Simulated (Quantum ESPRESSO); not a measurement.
Quick settings and what they miss: TlAsF6 (P1, 8 atoms in the cell)

Self-consistent single point.

```
CELL_PARAMETERS angstrom
      3.72072     2.14816     2.48272
     -3.72072     2.14816     2.48272
      0.00000    -4.29632     2.48272
ATOMIC_POSITIONS crystal
  Tl 0.00133 0.00165 0.99921
  As 0.49991 0.49553 0.50063
  F  0.69716 0.78626 0.42193
  F  0.30904 0.21194 0.59032
  F  0.42204 0.69527 0.78989
  F  0.57270 0.30208 0.20046
  F  0.78192 0.41774 0.69329
  F  0.21590 0.58952 0.30426
```

Level of theory: LDA (PZ), GBRV 1.5 ultrasoft (LDA) pseudopotentials (plane waves; Quantum ESPRESSO).

Base settings: ecutwfc = 40 Ry; ecutrho = 200 Ry; occupations = smearing; smearing = gaussian; degauss = 0.0036749 Ry; potentials = {Tl: tl_lda_v1.2.uspp.F.UPF, As: as_lda_v1.uspp.F.UPF, F: f_lda_v1.4.uspp.F.UPF}; K_POINTS = automatic 4 4 4 0 0 0; conv_thr = 1e-10 Ry; mixing_beta = 0.4.

Tight run (finer mesh or higher cutoff; not a proven limit): ecutwfc: 40 Ry → 56 Ry; ecutrho: 200 Ry → 280 Ry; conv_thr: 1e-10 Ry → 7.3e-11 Ry; K_POINTS: automatic 4 4 4 0 0 0 → automatic 6 6 6 0 0 0. It gave top of the valence band (on the code's own zero) 1.42 eV; gap on the k-point mesh 4.54 eV; pressure 0.95 GPa; largest force (vector length) 1.683 eV/Å.

Quick runs, as changes from the base:
- A: the base itself
- B: ecutwfc: 40 Ry → 32 Ry; ecutrho: 200 Ry → 256 Ry; degauss: 0.0036749 Ry → 0.0099958 Ry; pseudopotentials: {Tl: tl_lda_v1.2.uspp.F.UPF, As: as_lda_v1.uspp.F.UPF, F: f_lda_v1.4.uspp.F.UPF} → {Tl: Tl_pbe_v1.2.uspp.F.UPF, As: As.pbe-n-rrkjus_psl.0.2.UPF, F: f_pbe_v1.4.uspp.F.UPF}; K_POINTS: automatic 4 4 4 0 0 0 → automatic 6 6 6 1 1 1; input_dft: default → pbesol [PBEsol]
- C: ecutwfc: 40 Ry → 24 Ry; ecutrho: 200 Ry → 120 Ry; K_POINTS: automatic 4 4 4 0 0 0 → automatic 3 3 3 1 1 1
- D: conv_thr: 1e-10 Ry → 7.3e-06 Ry

Dashes: energy of B, another energy zero; time of C, under 30 s.

Gaps are read on each run's own mesh, which may miss the band edges.

† marks runs with another functional, U, potentials or spin treatment: their distance from the tight run is not a convergence error alone.

The count of work is k-points × plane waves × bands × iterations; it is no time. Core times come from one kind of shared machine and are given to one figure; runs under 30 s give none.

The starting cell comes from a database of computed structures (which also holds hypothetical and non-ambient phases and stackings), without a prior relaxation at this level. Its atoms were displaced at random from the sites of space group no. 148. Spin-orbit coupling is off. In the base run, forces exceed 1 eV/Å.

| run | energy less tight (meV/atom) | pressure less tight (GPa) | largest miss in a force vector (eV/Å) | gap on the mesh less tight (eV) | count of work / tight | core time / tight (rough) |
|---|---|---|---|---|---|---|
| A | 10.4 | -0.54 | 0.028 | -0.008 | 0.19 | 0.2 |
| B† | – | -1.57 | 0.799 | 0.181 | 0.39 | 0.3 |
| C | 1113.4 | -54.86 | 0.187 | 0.267 | 0.032 | – |
| D | 10.4 | -0.67 | 0.024 | -0.008 | 0.10 | 0.1 |

Among the runs at the tight run's level, the energy misses run from 10.4 to 1113.4 meV/atom.

Left out of this page: 2 runs of the series outside the window shown, repeating another row's setting, or not comparable.
